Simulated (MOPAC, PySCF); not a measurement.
H$_{5}$BSi$_{2}$, SMILES `[SiH2]=B[SiH3]`, neutral singlet in the gas phase. 

Cartesian coordinates (Å):
SMILES: [SiH2]=B[SiH3]
```xyz
8

Si     2.1273    -0.0333    -0.0494
B      0.2878    -0.1081    -0.0133
Si    -1.6730    -0.0382     0.0318
H      2.8573     1.2592     0.0636
H      2.9617    -1.2583    -0.1896
H     -1.9311     1.4369     0.1799
H     -2.2892    -0.7457     1.1986
H     -2.3407    -0.5124    -1.2216
```
Charge 0, multiplicity 1.

All levels are single points at this geometry (PBE-D3(BJ)/def2-TZVP); Pople sets use spherical d functions. Orbital energies aren't observables, and empty levels follow the basis.

```json
[
 {"level": "PBE-D3(BJ)/def2-TZVP in PySCF", "HOMO (eV)": "-5.05", "LUMO (eV)": "-4.04", "gap (eV)": "1.02", "dipole (D)": "0.19", "vertical IE, Delta-SCF (eV)": "7.79"},
 {"level": "B3LYP/6-311+G** in PySCF", "HOMO (eV)": "-5.72", "LUMO (eV)": "-3.19", "gap (eV)": "2.52", "dipole (D)": "0.26", "vertical IE, Delta-SCF (eV)": "–"},
 {"level": "B3LYP/6-31G* in PySCF", "HOMO (eV)": "-5.58", "LUMO (eV)": "-3.01", "gap (eV)": "2.56", "dipole (D)": "0.14", "vertical IE, Delta-SCF (eV)": "7.75"},
 {"level": "B3LYP/LANL2DZ in PySCF", "HOMO (eV)": "-5.69", "LUMO (eV)": "-2.95", "gap (eV)": "2.74", "dipole (D)": "0.19", "vertical IE, Delta-SCF (eV)": "–"},
 {"level": "BP86/6-31G* in PySCF", "HOMO (eV)": "-5.01", "LUMO (eV)": "-3.93", "gap (eV)": "1.08", "dipole (D)": "0.08", "vertical IE, Delta-SCF (eV)": "–"},
 {"level": "M06-2X/6-31G* in PySCF", "HOMO (eV)": "-6.62", "LUMO (eV)": "-1.92", "gap (eV)": "4.70", "dipole (D)": "0.14", "vertical IE, Delta-SCF (eV)": "–"},
 {"level": "PBE/6-31G* in PySCF", "HOMO (eV)": "-4.92", "LUMO (eV)": "-3.87", "gap (eV)": "1.05", "dipole (D)": "0.07", "vertical IE, Delta-SCF (eV)": "7.74"},
 {"level": "SVWN5/6-31G* in PySCF", "HOMO (eV)": "-4.99", "LUMO (eV)": "-4.04", "gap (eV)": "0.95", "dipole (D)": "0.09", "vertical IE, Delta-SCF (eV)": "7.90"},
 {"level": "HF/3-21G in PySCF", "HOMO (eV)": "-7.64", "LUMO (eV)": "0.78", "gap (eV)": "8.41", "dipole (D)": "0.22", "vertical IE, Delta-SCF (eV)": "–"},
 {"level": "HF/STO-3G in PySCF", "HOMO (eV)": "-4.08", "LUMO (eV)": "6.68", "gap (eV)": "10.75", "dipole (D)": "0.44", "vertical IE, Delta-SCF (eV)": "–"},
 {"level": "AM1 in MOPAC", "HOMO (eV)": "-7.98", "LUMO (eV)": "-0.49", "gap (eV)": "7.49", "dipole (D)": "3.66", "vertical IE, Delta-SCF (eV)": "–"},
 {"level": "PM3 in MOPAC", "HOMO (eV)": "-7.61", "LUMO (eV)": "0.08", "gap (eV)": "7.69", "dipole (D)": "2.08", "vertical IE, Delta-SCF (eV)": "–"},
 {"level": "PM6 in MOPAC", "HOMO (eV)": "-7.16", "LUMO (eV)": "-1.80", "gap (eV)": "5.36", "dipole (D)": "0.46", "vertical IE, Delta-SCF (eV)": "–"}
]
```
